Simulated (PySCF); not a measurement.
Vertical excitations of a molecule C3H7BO3 from PySCF with TDA-PBE/def2-SVPD, as energy in eV (oscillator strength): 5.94 (0.012), 5.99 (0.023), 6.49 (0.011), 6.56 (0.013), 6.68 (0.055), 6.97 (0.004). Lowest triplet (TDA): 4.44 eV. Geometry optimised at B3LYP-D3(BJ)/def2-SVP. One conformer was computed; it need not be the lowest.

Q: Which molecule gave these data?
(A) CB(O)OCC=O
(B) C=CCOB(O)O
(C) CB(O)OC(C)=O
(D) COB(C)OC=O

A: B, C=CCOB(O)O
